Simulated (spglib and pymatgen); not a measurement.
Film: Cs2KHoCl6, Fm-3m (No. 225), a = b = c = 11.3108 Å, α = β = γ = 90.00°.

Substrate: CaF2, Fm-3m (No. 225), a = b = c = 5.5160 Å, α = β = γ = 90.00°; face (110).

Q: How well do low-index faces of Cs2KHoCl6 match CaF2 (110)? Give a small common cell within about 3 % in length and 1 % in angle.

A: Several could match; the one computed here: lattice matching after Zur and McGill, cells up to 250 Å², about 3 % in length and 1 % in angle, strain as put on the film; geometry alone, chemistry at the interface ignored.

```
film face  film meshes  substrate meshes  area (Å²)  side 1 (Å)  side 2 (Å)  angle (°)  strain 1 (%)  strain 2 (%)
---------  -----------  ----------------  ---------  ----------  ----------  ---------  ------------  ------------
(001)             none                 –          –           –           –          –             –             –
(110)                1                 4       86.1        7.80       11.03       90.0          -2.5          -2.5
(111)                4                10      215.2        7.80       27.58       90.0          -2.5          -0.5
(211)             none                 –          –           –           –          –             –             –
```

CaF2: Coordinates from mp-2741 of the Materials Project (computed, not measured).

Coordinates from mp-1207104 of the Materials Project (computed, not measured). By spglib and pymatgen, symprec 0.01 Å.
